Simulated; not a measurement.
System: MoF2 (charge 0, quintet). SMILES: [F][Mo][F]
Geometry: optimised at B3LYP-D3(BJ)/def2-TZVP.

Property: atomisation energy, in kcal/mol. Terms: six Cartesian d functions in 6-31G* and its kin unless marked 5d; UHF or UKS for open shells; atomisation electronic, to ground-state atoms; valence correlation only (noble-gas shells and the d and f shells of earlier blocks); def2 sets with scalar-relativistic core potentials past Kr; LANL2DZ with its own core potentials from Na on; dispersion terms only where a functional's name holds one; no spin-orbit coupling. First-principles rows: single points at B3LYP-D3(BJ) geometries. The spin state of an ion or metal species was assumed, not searched.

| level | program | atomisation energy (kcal/mol) |
|---|---|---|
| HF/LANL2DZ | unnamed code | 102.7 |
| HF/6-31G* with LANL2DZ past Ar | unnamed code | 119.2 |
| SVWN5/6-31G* with LANL2DZ past Ar | unnamed code | 280.0 |
| PBE/LANL2DZ | unnamed code | 225.0 |
| PBE/def2-SVP | unnamed code | 254.3 |
| PBE/6-31G* with LANL2DZ past Ar | unnamed code | 240.5 |
| BLYP/6-31G* with LANL2DZ past Ar | unnamed code | 243.5 |
| B3LYP/LANL2DZ | unnamed code | 210.8 |
| B3LYP/def2-SVP | unnamed code | 241.8 |
| B3LYP/6-31G* with LANL2DZ past Ar | unnamed code | 226.1 |
| PBE0/6-31G* with LANL2DZ past Ar | unnamed code | 214.8 |
| MP2/LANL2DZ | unnamed code | 187.2 |
| MP2/6-31G* with LANL2DZ past Ar | unnamed code | 214.6 |
| B3LYP-D3(BJ)/def2-TZVPD | unnamed code + dftd3 | 238.0 |
| wB97X-V/def2-TZVPD | unnamed code | 242.7 |

No value to compare with is used here. The 13 habitual levels span 102.7 (HF/LANL2DZ) to 280.0 kcal/mol (SVWN5/6-31G* with LANL2DZ past Ar); wB97X-V/def2-TZVPD gives 242.7.

The levels are drawn from those run, B3LYP/6-31G* more often than the rest, none by its result; left out are runs that failed, that the program found above a lower state of the same kind, or whose <S^2> lies over 0.5 above the pure value.
